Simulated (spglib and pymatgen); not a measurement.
Space group P2₁/m (No. 11); a = 10.109 Å, b = 3.527 Å, c = 10.750 Å, α = γ = 90.00°, β = 108.15°

```tsv
atom	site	symmetry	x	y	z
Ta	2e	m	0.0458	0.2500	0.3324
Ta	2e	m	0.3736	0.2500	0.8092
Se	2e	m	0.1180	0.2500	0.6015
Se	2e	m	0.2531	0.7500	0.3938
Se	2e	m	0.4279	0.2500	0.0821
Se	2e	m	0.7966	0.2500	0.1337
Se	2e	m	0.0745	0.7500	0.1631
Se	2e	m	0.5835	0.2500	0.3572
```

Q: Which reflections appear in the electron diffraction pattern down [110]?

A: one of each Friedel pair, out to 0.62 1/Å (kinematic intensities, thin crystal, no double diffraction; above 0.5 % of the strongest):

```json
[
 {"hkl": "001", "g (1/Å)": "0.098", "d (Å)": "10.215", "I (%)": "1.4"},
 {"hkl": "002", "g (1/Å)": "0.196", "d (Å)": "5.108", "I (%)": "25"},
 {"hkl": "1 -1 1", "g (1/Å)": "0.327", "d (Å)": "3.055", "I (%)": "1.4"},
 {"hkl": "1 -1 2", "g (1/Å)": "0.377", "d (Å)": "2.651", "I (%)": "2.3"},
 {"hkl": "004", "g (1/Å)": "0.392", "d (Å)": "2.554", "I (%)": "100"},
 {"hkl": "1 -1 -3", "g (1/Å)": "0.398", "d (Å)": "2.512", "I (%)": "20"},
 {"hkl": "1 -1 3", "g (1/Å)": "0.443", "d (Å)": "2.256", "I (%)": "16"},
 {"hkl": "1 -1 -4", "g (1/Å)": "0.468", "d (Å)": "2.136", "I (%)": "6.0"},
 {"hkl": "005", "g (1/Å)": "0.489", "d (Å)": "2.043", "I (%)": "9.5"},
 {"hkl": "1 -1 4", "g (1/Å)": "0.520", "d (Å)": "1.925", "I (%)": "6.8"},
 {"hkl": "1 -1 -5", "g (1/Å)": "0.547", "d (Å)": "1.829", "I (%)": "2.4"},
 {"hkl": "006", "g (1/Å)": "0.587", "d (Å)": "1.703", "I (%)": "8.3"},
 {"hkl": "2 -2 -1", "g (1/Å)": "0.602", "d (Å)": "1.662", "I (%)": "8.4"},
 {"hkl": "2 -2 0", "g (1/Å)": "0.604", "d (Å)": "1.655", "I (%)": "2.9"},
 {"hkl": "2 -2 -2", "g (1/Å)": "0.615", "d (Å)": "1.627", "I (%)": "1.2"},
 {"hkl": "2 -2 1", "g (1/Å)": "0.622", "d (Å)": "1.607", "I (%)": "8.3"}
]
```

Coordinates from mp-29652 of the Materials Project (computed, not measured). Worked out with spglib and pymatgen to 0.01 Å.
